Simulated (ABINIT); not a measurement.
A self-consistent single point of BaTiO3 (P1, 5 atoms in the cell) with ABINIT.

Method of the run: PBE, PAW (JTH v2.0 PBE PAW) (plane waves; ABINIT).

The change in words: atoms moved at random. Reference geometry:
```
CELL_PARAMETERS angstrom
      4.06940     0.00000     0.00000
      0.00000     4.06940     0.00000
      0.00000     0.00000     4.06940
ATOMIC_POSITIONS crystal
  Ba 0.50000 0.50000 0.50000
  Ti 0.00000 0.00000 0.00000
  O  0.50000 0.00000 0.00000
  O  0.00000 0.50000 0.00000
  O  0.00000 0.00000 0.50000
```

Reference input (self-consistent single point, DFT, PBE, plane waves, PAW (JTH v2.0 PBE PAW)): pseudos = [Ba.GGA_PBE-JTH.xml, Ti.GGA_PBE-JTH.xml, O.GGA_PBE-JTH.xml]; ecut = 816 eV; pawecutdg = 1633 eV; occopt = 1; ngkpt = 4 4 4; nshiftk = 1; shiftk = 0 0 0; potentials = JTH v2.0 PBE PAW; nband = 23; kptopt = 1; nstep = 60; tolvrs = 1e-12. This run's input differs from it in these lines:

```diff
@@ -13,7 +13,7 @@
 xcart
-         2.0346990000    2.0346990000    2.0346990000
-         0.0000000000    0.0000000000    0.0000000000
-         2.0346990000    0.0000000000    0.0000000000
-         0.0000000000    2.0346990000    0.0000000000
-         0.0000000000    0.0000000000    2.0346990000
+         1.9315885935    2.0425773545    2.0444045142
+         0.0097258612    4.0431992157    0.0333446472
+         2.0780869215    0.0193133629    4.0674406196
+         0.0293078044    2.0590624858    4.0370340777
+         0.0206888194    4.0440415811    2.0259701413
       Angstrom
```

The program printed (abridged):

```
--- !BeginCycle
solver: {iscf: 17, nstep: 60, nline: 4, wfoptalg: 10, }
tolerances: {tolvrs: 1.00E-12, }
...

     iter   Etot(hartree)      deltaE(h)  residm     nres2
 ETOT  1  -127.71534560670    -1.277E+02 5.660E+00 2.171E+01
 ETOT  2  -133.78541687499    -6.070E+00 4.049E-01 2.368E+02
 ETOT  3  -133.52632281131     2.591E-01 1.109E-01 1.203E+02
 ETOT  4  -133.34064609701     1.857E-01 3.786E-01 4.224E+01
 ETOT  5  -133.25857834691     8.207E-02 3.323E-01 2.373E+00
   [... 13 lines left out ...]
 ETOT 19  -133.25893769931     1.191E-11 4.562E-07 2.177E-10
 ETOT 20  -133.25893769930     8.384E-12 3.490E-07 4.026E-11
 ETOT 21  -133.25893769930    -1.620E-12 1.724E-07 3.085E-12
 ETOT 22  -133.25893769930    -2.558E-13 1.408E-07 3.552E-13
 At SCF step   22       nres2   =  3.55E-13 < tolvrs=  1.00E-12 =>converged.

 Cartesian components of stress tensor (hartree/bohr^3)
  sigma(1 1)=  1.48878695E-04  sigma(3 2)=  3.13348859E-06
  sigma(2 2)=  1.41686995E-04  sigma(3 1)=  4.12678683E-06
  sigma(3 3)=  1.39526042E-04  sigma(2 1)=  6.01572904E-06

 ----iterations are completed or convergence reached----

 reduced coordinates (array xred) for    5 atoms
       0.474662002081      0.501936002187      0.502385002189
       0.002390000006      0.993562004349      0.008194000033
       0.510662002238      0.004746000019      0.999519004378
       0.007202000032      0.505987002205      0.992047004335
       0.005084000014      0.993769004353      0.497855002179
 cartesian forces (eV/Angstrom) at end:
    1      0.65164199056373    -0.10401677053705     0.01778380073181
   [... lines left out ...]
 Fermi (or HOMO) energy (hartree) =   0.13799   Average Vxc (hartree)=  -0.40647
 Fermi (or HOMO) energy (eV) =   3.75480   Average Vxc (eV)= -11.06073
   [... lines left out ...]
local_psp           : -9.19019994351968E+01
total_energy        : -1.33258937679685E+02
total_energy_eV     : -3.62616010597772E+03
...

-Cartesian components of stress tensor (GPa)         [Pressure= -4.2179E+00 GPa]
- sigma(1 1)=  4.38016168E+00  sigma(3 2)=  9.21904017E-02
- sigma(2 2)=  4.16857461E+00  sigma(3 1)=  1.21414240E-01
- sigma(3 3)=  4.10499720E+00  sigma(2 1)=  1.76988829E-01

 Calculation completed.
```

The run converged in 22 iterations. 

The starting cell comes from a database of computed structures (which also holds hypothetical and non-ambient phases and stackings), without a prior relaxation at this level. Its lattice was rescaled by a random factor within 2.5 % of one. For this run, on top of that: atoms moved at random. With a pressure of about -4 GPa the cell is away from its equilibrium volume at this level.

These are the values that this program gave, and no reference: the one-centre exchange-correlation terms come from a truncated expansion.

Cost on one core of a shared machine: roughly 2 min.
